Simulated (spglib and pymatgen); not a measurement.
Simulated powder pattern, Cu Kα, λ = 1.54184 Å (kinematic, ideal powder, no thermal factors, no anomalous dispersion; the 14 strongest lines at most, above 1 %, up to 2θ = 90°):

```json
[
 {"2θ (°)": "16.35", "I/Imax (%)": "100"},
 {"2θ (°)": "17.05", "I/Imax (%)": "57"},
 {"2θ (°)": "20.93", "I/Imax (%)": "14"},
 {"2θ (°)": "21.93", "I/Imax (%)": "44"},
 {"2θ (°)": "22.33", "I/Imax (%)": "27"},
 {"2θ (°)": "24.35", "I/Imax (%)": "16"},
 {"2θ (°)": "25.71", "I/Imax (%)": "36"},
 {"2θ (°)": "28.43", "I/Imax (%)": "16"},
 {"2θ (°)": "28.47", "I/Imax (%)": "68"},
 {"2θ (°)": "29.15", "I/Imax (%)": "38"},
 {"2θ (°)": "29.37", "I/Imax (%)": "24"},
 {"2θ (°)": "29.44", "I/Imax (%)": "14"},
 {"2θ (°)": "34.49", "I/Imax (%)": "24"},
 {"2θ (°)": "37.49", "I/Imax (%)": "15"}
]
```

### Question
Which structure gives this pattern?
(A) NaFe(MoO4)2, C2/c (No. 15), a = 10.0212 Å, b = 5.3935 Å, c = 14.0023 Å, α = γ = 90.00°, β = 90.02°
(B) NaP4(RuO7)2, P1 (No. 1), a = 4.8576 Å, b = 7.0831 Å, c = 8.0412 Å, α = 91.12°, β = 92.64°, γ = 106.99°
(C) NaMo2(P2O7)2, P1 (No. 1), a = 4.9768 Å, b = 7.1404 Å, c = 8.4415 Å, α = 91.60°, β = 92.48°, γ = 106.67°
(D) NaMnP2O7, P-1 (No. 2), a = 6.4182 Å, b = 6.6543 Å, c = 6.7838 Å, α = 87.70°, β = 82.38°, γ = 66.30°

### Answer
C, NaMo2(P2O7)2, P1 (No. 1), a = 4.9768 Å, b = 7.1404 Å, c = 8.4415 Å, α = 91.60°, β = 92.48°, γ = 106.67°

Other candidates: NaMnP2O7, DFT-relaxed, Materials Project mp-1192230; NaFe(MoO4)2, DFT-relaxed, Materials Project mp-1190931; NaP4(RuO7)2, DFT-relaxed, Materials Project mp-1220996.

Structure: Materials Project mp-1220983, relaxed with DFT. Analysis: spglib and pymatgen, 0.01 Å.
